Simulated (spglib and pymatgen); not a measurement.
```
CELL_PARAMETERS angstrom
     17.47159     0.00000     0.00000
      0.00000     3.89098     0.00000
      0.00000     0.00000     3.93726
ATOMIC_POSITIONS crystal
  Dy 0.63980 0.75000 0.73147
  Dy 0.36020 0.25000 0.26853
  Dy 0.86020 0.25000 0.23147
  Dy 0.13980 0.75000 0.76853
  As 0.99792 0.25000 0.70904
  As 0.00208 0.75000 0.29096
  As 0.50208 0.75000 0.20904
  As 0.49792 0.25000 0.79096
  Se 0.81263 0.75000 0.73427
  Se 0.18737 0.25000 0.26573
  Se 0.68737 0.25000 0.23427
  Se 0.31263 0.75000 0.76573
```

**Question.** Give the reciprocal lattice vectors (with 2π) and the volume of the Brillouin zone.

**Answer.** rows in 1/Å:
```
0.3596  0.0000  0.0000
0.0000  1.6148  0.0000
0.0000  0.0000  1.5958
```

Zone volume 0.9267 Å⁻³.

**Question.** How many irreducible k-points remain of a Γ-centred 3×11×11 mesh, with time reversal?

**Answer.** 72 of 363.

Coordinates from mp-1102952 of the Materials Project (computed, not measured). (spglib and pymatgen; tolerance 0.01 Å.)
